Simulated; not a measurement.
Worked example: self-consistent single point of GaN (P6_3mc, 4 atoms in the cell) in the unnamed code.

Level of theory: HSE06, PAW files made with PBE (plane waves; the unnamed code).

```
CELL_PARAMETERS angstrom
      3.14014     0.00000     0.00000
     -1.57007     2.71944     0.00000
      0.00000     0.00000     5.11292
ATOMIC_POSITIONS crystal
  Ga 0.66667 0.33333 0.49908
  Ga 0.33333 0.66667 0.99908
  N  0.66667 0.33333 0.87592
  N  0.33333 0.66667 0.37592
```

Reference input (self-consistent single point, DFT, HSE06, plane waves, PAW files made with PBE): basis.ecutwfc = 420 eV; kpoints.mp_grid.grid = 7 7 3; hamiltonian.xc = hse06; hamiltonian.pseudopotentials = {kind: paw} (the program's default PAW files); scf.occupations.method = fixed. This run's input differs from it in these lines:

Input for the unnamed code:
```diff
@@ -12,3 +12,3 @@
 basis:
-  ecutwfc: 420.0
+  ecutwfc: 250.0
 kpoints:
```

Output, abridged:

```
   [... inner SCF lines left out ...]
SCF 1 stopped early in 5 iterations: F = -8332.269582 eV  dr2 = 1.31e-4
Functional: x = pbe(κ = 0.804, μ = 0.2195149727645171) + 0.25 (exact − pbe) at short range (hse, ω = 0.20786987370883472 Å⁻¹), c = pbe(β = 0.06672455060314922); HSE06 as pw.x's `hse` composes it (authors' and Libxc's form: `xc: wpbeh`)
Exchange kernel: α = 0.2500, screened, ω = 0.2079 Å⁻¹, Wigner–Seitz truncation, v(0) = 1040.8691 eV·Å³, q-mesh 7×7×3, nearest image of the exchange supercell L = 15.34 Å, pair-density grid 15×15×24, without the augmentation charges, whose exchange [...]
SCF 2 stopped early in 5 iterations: F = -8333.480830 eV  dr2 = 4.51e-6
hybrid outer 1: dexx = +1.577e-2 eV, tail = 1.18e-4 eV
Exchange kernel: α = 0.2500, screened, ω = 0.2079 Å⁻¹, Wigner–Seitz truncation, v(0) = 1040.8691 eV·Å³, q-mesh 7×7×3, nearest image of the exchange supercell L = 15.34 Å, pair-density grid 15×15×24, without the augmentation charges, whose exchange [...]
SCF 3 converged in 5 iterations: F = -8333.481101 eV  dr2 = 1.18e-9
hybrid outer 2: dexx = +1.404e-6 eV, tail = 4.64e-8 eV, Δε = 5.06e-3 eV (about 1.44e-4 eV left of the loop's levels), ΔF = 2.29e-3 eV/Å (tail 8.49e-4)
hybrid SCF converged: 2 outer / 10 inner (+5 warm-up), last move |dexx| = 1.40e-6 eV, tail = 4.64e-8 eV
Stability not checked (fock_operator)
Free energy (F): -8333.481101 eV
Frozen-core exchange: fock
Internal energy: -8333.481101 eV  (E = F + TS)
E sigma→0 (E₀):  -8333.481101 eV
Fermi energy:    9.553205 eV
--- Forces (eV/Å), atoms counted from 1 ---
  atom   1  Ga    -0.00000000    -0.00000000     0.00034181
  atom   2  Ga     0.00000000     0.00000000     0.00034181
  atom   3  N      0.00000000     0.00000000    -0.00032173
  atom   4  N     -0.00000000    -0.00000000    -0.00032173
--- Stress (GPa, compression-positive) ---
       15.039538       0.000000       0.000000
        0.000000      15.039538       0.000000
        0.000000       0.000000      13.177686
  P = ⅓ Tr σ = 14.4189 GPa (144.189 kbar)
  The stress holds the Pulay correction. Without it, at fixed plane waves, as pw.x and ABINIT print it: P = -63.1942 GPa
```

The run converged, with 15 iterations in all over 3 SCF loops. Against the reference run the free energy rises by 822 meV/atom, the pressure goes from 8.90 to 14.42 GPa, the largest force moves little (0.003 to 0.000 eV/Å) and the gap on the mesh goes from 3.512 to 3.328 eV.

The starting cell comes from a database of computed structures (which also holds hypothetical and non-ambient phases and stackings), without a prior relaxation at this level. Its lattice was rescaled by a random factor within 2.5 % of one. The unnamed code's pressure includes its estimate of the finite-basis (Pulay) stress. Without the estimate this run gives -63.19 GPa. The cutoff lies below the one recommended for these files.
